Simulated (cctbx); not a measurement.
## Reading a Patterson map

Space group Fm-3m (no. 225), a = 13.5930 Å, b = 13.5930 Å, c = 13.5930 Å, α = 90.00°, β = 90.00°, γ = 90.00°, content Y24 Ga92.

Simulated single-crystal data (cctbx): Mo Kα, λ = 0.71073 Å, to d = 0.7 Å, 50 % of the full sphere, strongest reflection 40000 counts, noise from counting, a 4 % proportional error and a noise floor of 2 counts (s.d.); no absorption, some extinction.

Patterson synthesis, origin scaled to 1000:

```text
Patterson group F m -3 m
      u       v       w   height  length (A)
  0.000   0.000   0.000   1000.0     0.00
  0.000   0.250   0.250    287.3     4.81
  0.126   0.126   0.126    240.3     2.97
  0.123   0.123   0.377    204.0     5.64
  0.000   0.000   0.500    164.9     6.80
  0.000   0.000   0.243    139.5     3.31
  0.250   0.250   0.250    123.6     5.89
  0.000   0.000   0.354    108.4     4.81
  0.000   0.194   0.194     90.0     3.74
  0.063   0.063   0.194     74.0     2.91
  0.125   0.175   0.325     64.1     5.30
  0.000   0.163   0.163     62.8     3.12
  0.169   0.169   0.331     51.9     5.55
  0.202   0.202   0.202     51.8     4.76
```

Q: Assign the vectors.

A peak at u stands for all pairs with xi − xj = u, with weight Σ ZiZj against Σ Z² = 124916 at the origin. Peak heights follow these weights only roughly, since form factors, motion and series ripples differ, all vectors within 0.55 Å of a peak are counted as merged into it though the farther ones add only part of their weight, and F(000) is left out, which lowers the whole map:

| u | v | w | shortest length (Å) | height | 1000 ΣZiZj/ΣZ² | pairs in the cell |
| --- | --- | --- | --- | --- | --- | --- |
| 0.000 | 0.250 | 0.250 | 4.81 | 287 | 308 | 40 × Ga–Ga |
| 0.126 | 0.126 | 0.126 | 2.97 | 240 | 246 | 32 × Ga–Ga |
| 0.123 | 0.123 | 0.377 | 5.64 | 204 | 448 | 24 × Y–Ga, 28 × Ga–Ga |
| 0.000 | 0.000 | 0.500 | 6.80 | 165 | 185 | 24 × Ga–Ga |
| 0.000 | 0.000 | 0.243 | 3.30 | 140 | 123 | 16 × Ga–Ga |
| 0.250 | 0.250 | 0.250 | 5.89 | 124 | 123 | 16 × Ga–Ga |
| 0.000 | 0.000 | 0.354 | 4.81 | 108 | 123 | 16 × Ga–Ga |
| 0.000 | 0.194 | 0.194 | 3.73 | 90 | 252 | 16 × Y–Ga, 8 × Y–Y |
| 0.063 | 0.063 | 0.194 | 2.90 | 74 | 123 | 16 × Ga–Ga |
| 0.125 | 0.175 | 0.325 | 5.30 | 64 | 77 | 8 × Y–Ga |

The table stops at ten peaks or at a height of 45, below which ripples compete. In the model behind the data Y, the heaviest element, has 1 independent site: (0, 0, 0.7960), up to an allowed shift of origin; the Y–Y vectors are differences of these positions and their symmetry mates. The whole model:

```
atom  mult.       x       y       z  Ueq (Å²)
  Y1     24       0       0  0.7960    0.0111
 Ga1     24     1/4     1/4       0    0.0134
 Ga2     32  0.8791  0.8791  0.6209    0.0116
 Ga3      4     1/2       0       0    0.0106
 Ga4     32  0.1770  0.1770  0.8230    0.0130
```

This is a model crystal, built by substitution and not relaxed, with assumed displacement parameters.

Run time: 0.34 s on 1 thread of Arm Neoverse V2, shared host (cctbx, Patterson map, Y6Ga23).

[Logs are printed without paths, hosts, clocks, repeated set-up lines and the standing remarks that a program may print on its own settings, such as how far it seeks lower states.]
